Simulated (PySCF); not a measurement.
Gas-phase reaction: Ge(CH3)4 + 3 GeH4 ⇌ 4 CH3GeH3

Computed with PySCF (xtb for GFN2) and rigid-rotor harmonic-oscillator thermochemistry at 1 bar. † marks an energy on the PBE0/def2-TZVP geometry and frequencies; other levels use their own. 6-31G* has spherical d functions here. All species are closed-shell singlets. B3LYP is the form with VWN-RPA correlation. Ge: all electrons, no relativistic terms.

| level | ΔH°(298 K), kJ |
|---|---|
| B3LYP/6-31G* | (withheld) |
| GFN2-xTB | (withheld) |
| HF/6-31G* | 2 |
| HF/def2-TZVP† | 1 |
| M06-2X/def2-TZVP† | (withheld) |
| LDA/def2-TZVP† | 12 |
| ωB97M-V/def2-TZVP† | 13 |

### Question
Complete the blanks.

### Answer

- B3LYP/6-31G*, ΔH°(298 K), kJ: 1
- GFN2-xTB, ΔH°(298 K), kJ: -9
- M06-2X/def2-TZVP†, ΔH°(298 K), kJ: 10
